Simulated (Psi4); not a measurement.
C3H11BN2O, singlet, geometry from GFN2-xTB, atoms displaced at random by about 0.08 Å a coordinate; TPSS/STO-3G, gradient in Psi4.

The Psi4 input:
```
memory 2 GB

molecule {
0 1
B    -0.07842382    0.37490363   -0.18456191
N    -0.55635380   -0.47030305   -1.19544185
C    -1.44139573   -0.02276379   -2.31735811
H    -0.18744784   -1.49062781   -1.39141815
H    -2.11637470   -0.90375064   -2.61685896
H    -0.88504179   -0.04812062   -3.16009632
H    -2.18999291    0.63093572   -1.88124707
N     0.69879979   -0.20624307    0.98286292
C     1.09827416    0.64210488    1.85032428
C     1.14463296   -1.70664706    1.01387101
H     0.87501818    0.26116235    3.01113316
H     2.21337983    0.73108255    2.00772948
H     0.88381341    1.73485084    1.81024714
H     2.16814990   -1.74586861    0.88145670
H     0.99335730   -2.07362313    1.90680193
H     0.43465673   -2.30832400    0.30649141
O    -0.71750855    1.50163851    0.21735765
H    -1.07021982    2.01627813   -1.00374481
symmetry c1
no_reorient
no_com
}

set {
  basis sto-3g
}

gradient('tpss')
print_variables()
```

It wrote (shortened):

```
gradient() will perform analytic gradient computation.

   => Loading Basis Set <=

    Name: STO-3G
    Role: ORBITAL
    Keyword: BASIS

         ---------------------------------------------------------
                                   SCF
               by Justin Turney, Rob Parrish, Andy Simmonett
                          and Daniel G. A. Smith
                              RKS Reference
         ---------------------------------------------------------

  ==> Geometry <==

    Molecular point group: c1
    Full point group: C1

    Geometry (in Angstrom), charge = 0, multiplicity = 1:

       Center              X                  Y                   Z               Mass
    ------------   -----------------  -----------------  -----------------  -----------------
         B           -0.078423820000     0.374903630000    -0.184561910000    11.009305360000
         N           -0.556353800000    -0.470303050000    -1.195441850000    14.003074004430
         C           -1.441395730000    -0.022763790000    -2.317358110000    12.000000000000
         H           -0.187447840000    -1.490627810000    -1.391418150000     1.007825032230
         H           -2.116374700000    -0.903750640000    -2.616858960000     1.007825032230
         H           -0.885041790000    -0.048120620000    -3.160096320000     1.007825032230
         H           -2.189992910000     0.630935720000    -1.881247070000     1.007825032230
         N            0.698799790000    -0.206243070000     0.982862920000    14.003074004430
         C            1.098274160000     0.642104880000     1.850324280000    12.000000000000
         C            1.144632960000    -1.706647060000     1.013871010000    12.000000000000
         H            0.875018180000     0.261162350000     3.011133160000     1.007825032230
         H            2.213379830000     0.731082550000     2.007729480000     1.007825032230
         H            0.883813410000     1.734850840000     1.810247140000     1.007825032230
         H            2.168149900000    -1.745868610000     0.881456700000     1.007825032230
         H            0.993357300000    -2.073623130000     1.906801930000     1.007825032230
         H            0.434656730000    -2.308324000000     0.306491410000     1.007825032230
         O           -0.717508550000     1.501638510000     0.217357650000    15.994914619570
         H           -1.070219820000     2.016278130000    -1.003744810000     1.007825032230

  Running in c1 symmetry.

  Rotational constants: A =      0.14033  B =      0.05879  C =      0.04275 [cm^-1]
  Rotational constants: A =   4207.09468  B =   1762.45573  C =   1281.51823 [MHz]
  Nuclear repulsion =  313.036879483582823

  Charge       = 0
  Multiplicity = 1
  Electrons    = 56
  Nalpha       = 28
  Nbeta        = 28

  ==> Algorithm <==

  SCF Algorithm Type is DF.
  DIIS enabled.
  MOM disabled.
  Fractional occupation disabled.
  Guess Type is SAD.
  Energy threshold   = 1.00e-08
  Density threshold  = 1.00e-08
  Integral threshold = 1.00e-12

  ==> Primary Basis <==

  Basis Set: STO-3G
    Blend: STO-3G
    Number of shells: 32
    Number of basis functions: 46
    Number of Cartesian functions: 46
    Spherical Harmonics?: true
    Max angular momentum: 1

  ==> DFT Potential <==

   => LibXC <=

    Version 7.1.2
    S. Lehtola, C. Steigemann, M. J. T. Oliveira, and M. A. L. Marques,  SoftwareX 7, 1–5 (2018) (10.1016/j.softx.2017.11.002)

   => Composite Functional: TPSS <=

    TPSS Meta-GGA XC Functional

    J. Tao, et al., Phys. Rev. Lett., 91, 146401, 2003

    Deriv               =              1
    GGA                 =           TRUE
    Meta                =           TRUE

    Exchange Hybrid     =          FALSE
    MP2 Hybrid          =          FALSE

   => Exchange Functionals <=

    1.0000   XC_MGGA_X_TPSS

   => Correlation Functionals <=

    1.0000   XC_MGGA_C_TPSS

   => LibXC Density Thresholds  <==

    XC_MGGA_C_TPSS:  1.00E-15
[...]
  @DF-RKS Final Energy:  -326.31498066305664
    Total Energy =                       -326.3149806630566445
[...]
         O           -0.717508550000     1.501638510000     0.217357650000    15.994914619570
         H           -1.070219820000     2.016278130000    -1.003744810000     1.007825032230

  Nuclear repulsion =  313.036879483582823

  ==> Basis Set <==

  Basis Set: STO-3G
    Blend: STO-3G
    Number of shells: 32
    Number of basis functions: 46
    Number of Cartesian functions: 46
    Spherical Harmonics?: true
    Max angular momentum: 1

  ==> DFJKGrad: Density-Fitted SCF Gradients <==

    Gradient:                    1
    J tasked:                  Yes
    K tasked:                   No
    wK tasked:                  No
    Integrals threads:           1
    Schwarz Cutoff:          1E-12
    Fitting Condition:       1E-10

   => Auxiliary Basis Set <=

  Basis Set: (STO-3G AUX)
    Blend: DEF2-UNIVERSAL-JKFIT
    Number of shells: 241
    Number of basis functions: 729
    Number of Cartesian functions: 855
    Spherical Harmonics?: true
    Max angular momentum: 4

  ==> DFT Potential <==

   => LibXC <=

    Version 7.1.2
    S. Lehtola, C. Steigemann, M. J. T. Oliveira, and M. A. L. Marques,  SoftwareX 7, 1–5 (2018) (10.1016/j.softx.2017.11.002)

   => Composite Functional: TPSS <=

    TPSS Meta-GGA XC Functional

    J. Tao, et al., Phys. Rev. Lett., 91, 146401, 2003

    Deriv               =              1
    GGA                 =           TRUE
    Meta                =           TRUE

    Exchange Hybrid     =          FALSE
    MP2 Hybrid          =          FALSE

   => Exchange Functionals <=

    1.0000   XC_MGGA_X_TPSS

   => Correlation Functionals <=

    1.0000   XC_MGGA_C_TPSS

   => LibXC Density Thresholds  <==

    XC_MGGA_C_TPSS:  1.00E-15
    XC_MGGA_X_TPSS:  1.00E-15

   => Molecular Quadrature <=

    Radial Scheme          =       TREUTLER
    Pruning Scheme         =           NONE
    Nuclear Scheme         =       TREUTLER

    Blocking Scheme        =         OCTREE
    BS radius alpha        =              1
    Pruning alpha          =              1
    Radial Points          =             75
    Spherical Points       =            302
    Total Points           =         378734
    Total Blocks           =           2816
    Max Points             =            256
    Max Functions          =             43
    Weights Tolerance      =       1.00E-15

  -Total Gradient:
     Atom            X                  Y                   Z
    ------   -----------------  -----------------  -----------------
       1       -0.018119493171     0.072420227145    -0.051472713330
       2       -0.008732578835     0.055373021018     0.034442206641
       3        0.064390521628     0.095906738203    -0.074578265307
       4        0.006516304404    -0.043801778818    -0.009512308370
       5       -0.007307324662    -0.007522776937    -0.018333029443
       6       -0.049194956594    -0.049672156860     0.087104061181
       7       -0.003084084067    -0.038661159980     0.017582509788
       8        0.090449417534     0.137953970168     0.208317166790
       9       -0.116962200568    -0.105988072315    -0.259234532317
      10        0.080515778203    -0.077845006537     0.115188809087
      11        0.005184265612    -0.026381536433     0.047470107211
      12       -0.009522989925     0.006569334312     0.012295626471
      13        0.025648779705     0.011567972660     0.013357264764
      14       -0.068822413221     0.010733592454     0.030124332167
      15        0.029186210411     0.047821573007    -0.136033210971
      16       -0.038984246724    -0.022202463519    -0.016994005428
      17        0.044368968749    -0.105127699923     0.107823503359
      18       -0.025540218790     0.038793603330    -0.107753722042

  Variable Map:
  ----------------------------------------------------------------------------
[...]
  Array Variable Map:
  ----------------------------------------------------------------------------
[...]
[...]
```
